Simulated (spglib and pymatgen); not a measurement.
```cif
data_Cl20Dy12S8
_chemical_formula_sum 'Dy12 S8 Cl20'
_space_group_name_H-M_alt 'Pnma'
_space_group_IT_number 62
_space_group_name_Hall '-P 2ac 2n'
_cell_length_a 6.81624
_cell_length_b 21.81446
_cell_length_c 6.38704
_cell_angle_alpha 90.000
_cell_angle_beta 90.000
_cell_angle_gamma 90.000
loop_
_atom_site_label
_atom_site_type_symbol
_atom_site_symmetry_multiplicity
_atom_site_Wyckoff_symbol
_atom_site_fract_x
_atom_site_fract_y
_atom_site_fract_z
_atom_site_occupancy
Dy1 Dy 8 d 0.38002 0.09810 0.04911 1
Dy2 Dy 4 c 0.46254 0.25000 0.44959 1
S1 S 8 d 0.17143 0.17233 0.30829 1
Cl1 Cl 4 c 0.18238 0.75000 0.34546 1
Cl2 Cl 8 d 0.03873 0.11739 0.83489 1
Cl3 Cl 8 d 0.16763 0.02019 0.32333 1
```

**Question.** How many optical modes are there at Γ, of which symmetry, and which show in IR and Raman spectra?

**Answer.** Point group mmm, 40 atoms in the primitive cell, 120 modes. Γ = 16Ag + 14B1g + 16B2g + 14B3g + 14Au + 16B1u + 14B2u + 16B3u. Acoustic: B1u + B2u + B3u. IR active: 15B1u + 13B2u + 15B3u. Raman active: 16Ag + 14B1g + 16B2g + 14B3g. Silent: 14Au. (Labels as in phonopy's character tables, standard setting.)

**Question.** State what symmetry allows for the dielectric, piezoelectric and elastic tensors.

**Answer.** 
- Point group: mmm
- Centre of inversion: yes
- Chiral (Sohncke) group: no
- Spontaneous polarisation: forbidden
- Dielectric tensor: 3 independent; non-zero ε11, ε22, ε33
- Piezoelectric tensor: all zero
- Elastic tensor: 9 independent; non-zero C11, C12, C13, C22, C23, C33, C44, C55, C66

(Cartesian frame: a along x, b in the xy plane; Voigt indices.)

Coordinates from mp-30157 of the Materials Project (computed, not measured). By spglib and pymatgen, symprec 0.01 Å.
